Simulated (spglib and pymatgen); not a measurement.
```yaml
crystal:
  lattice:
    - [2.68317, -4.50615, 0.00000]
    - [2.68317, 4.50615, 0.00000]
    - [0.00000, 0.00000, 4.16340]
  atoms:
    - { symbol: La, position: [0.00000, 0.00000, 0.00000] }
    - { symbol: Al, position: [0.50000, 0.00000, 0.50000] }
    - { symbol: Al, position: [0.00000, 0.50000, 0.50000] }
    - { symbol: Cu, position: [0.66109, 0.33891, 0.00000] }
    - { symbol: Cu, position: [0.33891, 0.66109, 0.00000] }
    - { symbol: Cu, position: [0.50000, 0.50000, 0.50000] }
```

Compute the reciprocal basis b1, b2, b3 (a_i·b_j = 2π δ_ij).

rows in 1/Å:
```
 1.1708  -0.6972   0.0000
 1.1708   0.6972   0.0000
 0.0000   0.0000   1.5091
```

Zone volume 2.464 Å⁻³.

Reduce the Γ-centred 7×7×8 Monkhorst–Pack mesh by symmetry and time reversal: how many points are left?

80 of 392.

Structure: Materials Project mp-1225549, relaxed with DFT. By spglib and pymatgen, symprec 0.01 Å.
